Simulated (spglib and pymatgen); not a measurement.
Simulated powder pattern, Cu Kα, λ = 1.54184 Å (kinematic, ideal powder, no thermal factors, no anomalous dispersion; the 14 strongest lines at most, above 1 %, up to 2θ = 90°):

| 2θ (°) | I/Imax (%) |
|---|---|
| 12.39 | 8.4 |
| 24.92 | 12 |
| 25.29 | 31 |
| 28.00 | 100 |
| 28.29 | 43 |
| 35.80 | 21 |
| 36.03 | 13 |
| 43.69 | 12 |
| 44.28 | 22 |
| 46.26 | 21 |
| 46.45 | 8.8 |
| 51.15 | 8.7 |
| 51.68 | 16 |
| 52.87 | 15 |

Problem. Pick the candidate that matches the pattern.
A) CsSnI3, Pnma (No. 62), a = 8.6778 Å, b = 12.6239 Å, c = 8.7297 Å, α = β = γ = 90.00°
B) Cs3Cr2I9, R-3c, hexagonal axes (No. 167), a = b = 13.9886 Å, c = 21.2529 Å, α = β = 90.00°, γ = 120.00°
C) CsCrI3, Pbcn (No. 60), a = 8.2880 Å, b = 14.1125 Å, c = 7.0446 Å, α = β = γ = 90.00°
D) Cs3LaI6, P4₂/m (No. 84), a = b = 10.7261 Å, c = 8.8466 Å, α = β = γ = 90.00°

Solution. C, CsCrI3, Pbcn (No. 60), a = 8.2880 Å, b = 14.1125 Å, c = 7.0446 Å, α = β = γ = 90.00°

Other candidates: Cs3LaI6, DFT-relaxed, Materials Project mp-1188821; Cs3Cr2I9, DFT-relaxed, Materials Project mp-541738; CsSnI3, DFT-relaxed, Materials Project mp-568570.

The structure is the DFT-relaxed one (GGA, GGA+U or r2SCAN) of Materials Project entry mp-580597. (spglib and pymatgen; tolerance 0.01 Å.)
